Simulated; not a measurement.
This singlet lies 0.81 eV below the relaxed triplet at the level composite: frozen-core CCSD(T) with HF/cc-pVQZ and the correlation energy extrapolated as X^-3 from cc-pVTZ and cc-pVQZ, plus CCSDT(Q) minus CCSD(T) in cc-pVDZ // PBE0-D3(BJ)/def2-TZVP.

Computed with PBE0-D3(BJ)/def2-TZVP. No frequencies were computed at this level.

Input for the program:
```yaml
crystal:
  periodic: [false, false, false]
  atoms:
    - { symbol: C, position_ang: [-0.890603, 0.45556, 0.000794] }
    - { symbol: S, position_ang: [0.721554, 0.676871, 0.001631] }
    - { symbol: H, position_ang: [-1.197962, -0.593485, -0.001771] }
    - { symbol: H, position_ang: [1.36701, -0.538947, -0.000654] }
basis:
  gaussian: { orbitals: def2-tzvp }
hamiltonian:
  xc: pbe0
  dispersion: d3bj
relax:
  max_steps: 150
```

Output:

```
Functional definition: PBE0
539 factors; their error is unknown
mean field evaluation 1: about -11892.8812 eV, gradient 4.2e1 eV
mean field evaluation 2: about -11877.4601 eV, gradient 7.8e1 eV
mean field evaluation 4: about -11897.4115 eV, gradient 2.9e0 eV
mean field evaluation 8: about -11897.4339 eV, gradient 5.3e-2 eV
mean field evaluation 16: about -11897.4533 eV, gradient 5.3e-5 eV
mean field -11897.45330786 eV, -437.2233446803 hartree, gradient 5.3e-5 eV, S^2 0.000000; 0 other end points of the search recorded, 0 dependent functions left out
reference -11897.45332945 eV, -437.2233454736 hartree; 12, 12 occupied and 68, 68 virtual orbitals, 539 factors
relax step   1: F+E_penalty+E_count = -11897.49761550 eV  Δ(F+E_penalty+E_count) = +0.000e0 eV  max|allowed force component| = 3.679e-1 eV/Å  Δτ_max = 0.0000 Å  (25 SCF iters, accepted)
these checks for a lower state are left out or cut short: starts, cluster_reference, orbital_swaps, neighbouring_geometries, increment
539 factors; their error is unknown
mean field -11897.45630773 eV, -437.2234549236 hartree, gradient 1.8e-5 eV, S^2 0.000000; 0 other end points of the search recorded, 0 dependent functions left out
reference -11897.45632937 eV, -437.2234557188 hartree; 12, 12 occupied and 68, 68 virtual orbitals, 539 factors
relax step   2: F+E_penalty+E_count = -11897.50063388 eV  Δ(F+E_penalty+E_count) = -3.018e-3 eV  max|allowed force component| = 1.537e-1 eV/Å  Δτ_max = 0.0106 Å  (31 SCF iters, accepted)
these checks for a lower state are left out or cut short: starts, cluster_reference, orbital_swaps, neighbouring_geometries, increment
539 factors; their error is unknown
mean field -11897.45653195 eV, -437.2234631634 hartree, gradient 1.8e-5 eV, S^2 0.000000; 0 other end points of the search recorded, 0 dependent functions left out
reference -11897.45655362 eV, -437.2234639600 hartree; 12, 12 occupied and 68, 68 virtual orbitals, 539 factors
relax step   3: F+E_penalty+E_count = -11897.50087755 eV  Δ(F+E_penalty+E_count) = -2.437e-4 eV  max|allowed force component| = 5.463e-2 eV/Å  Δτ_max = 0.0108 Å  (31 SCF iters, accepted)
these checks for a lower state are left out or cut short: starts, cluster_reference, orbital_swaps, neighbouring_geometries, increment
539 factors; their error is unknown
mean field evaluation 32: about -11897.4368 eV, gradient 1.0e-3 eV
mean field -11897.45691133 eV, -437.2234771053 hartree, gradient 1.8e-5 eV, S^2 0.000000; 0 other end points of the search recorded, 0 dependent functions left out
reference -11897.45693300 eV, -437.2234779019 hartree; 12, 12 occupied and 68, 68 virtual orbitals, 539 factors
relax step   4: F+E_penalty+E_count = -11897.50125515 eV  Δ(F+E_penalty+E_count) = -3.776e-4 eV  max|allowed force component| = 1.369e-3 eV/Å  Δτ_max = 0.0057 Å  (31 SCF iters, accepted)
539 factors; their error is unknown
mean field -11897.45691133 eV, -437.2234771053 hartree, gradient 1.8e-5 eV, S^2 0.000000; 1 other end points of the search recorded, 0 dependent functions left out
reference -11897.45693300 eV, -437.2234779019 hartree; 12, 12 occupied and 68, 68 virtual orbitals, 539 factors
Total energy: -11897.50127682 eV, -437.2251075073 hartree
Atom 0 at    -0.893822     0.464702     0.000642 Å, force    -0.001211    -0.001167    -0.000795 eV/Å
Atom 1 at     0.712738     0.675485     0.001498 Å, force     0.001369    -0.000061     0.000678 eV/Å
Atom 2 at    -1.178118    -0.595354    -0.001641 Å, force    -0.000010     0.000875     0.000533 eV/Å
Atom 3 at     1.359201    -0.544834    -0.000499 Å, force    -0.000147     0.000353    -0.000415 eV/Å
Dipole moment:     0.383496    -0.416089    -0.000697 e Å
```

Cost: around 4 core-seconds (rough).
